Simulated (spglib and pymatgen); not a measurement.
Space group Imm2 (No. 44); a = 4.2989 Å, b = 6.9070 Å, c = 7.3389 Å, α = β = γ = 90.00°

| atom | site | symmetry | x | y | z |
|---|---|---|---|---|---|
| Ce | 2b | mm2 | 0.5000 | 0.0000 | 0.0410 |
| Y | 2a | mm2 | 0.0000 | 0.0000 | 0.4635 |
| Cu | 4d | m.. | 0.0000 | 0.3017 | 0.1646 |
| Cu | 4d | m.. | 0.0000 | 0.2004 | 0.8332 |

Question: Expand the sites to the full conventional cell.

Answer: 12 atoms, in fractional coordinates:

| atom | x | y | z |
|---|---|---|---|
| Ce | 0.0000 | 0.5000 | 0.5410 |
| Ce | 0.5000 | 0.0000 | 0.0410 |
| Y | 0.0000 | 0.0000 | 0.4635 |
| Y | 0.5000 | 0.5000 | 0.9635 |
| Cu | 0.0000 | 0.3017 | 0.1646 |
| Cu | 0.0000 | 0.6983 | 0.1646 |
| Cu | 0.5000 | 0.1983 | 0.6646 |
| Cu | 0.5000 | 0.8017 | 0.6646 |
| Cu | 0.0000 | 0.2004 | 0.8332 |
| Cu | 0.0000 | 0.7996 | 0.8332 |
| Cu | 0.5000 | 0.2996 | 0.3332 |
| Cu | 0.5000 | 0.7004 | 0.3332 |

Structure: Materials Project mp-1226542, relaxed with DFT. Analysis: spglib and pymatgen, 0.01 Å.
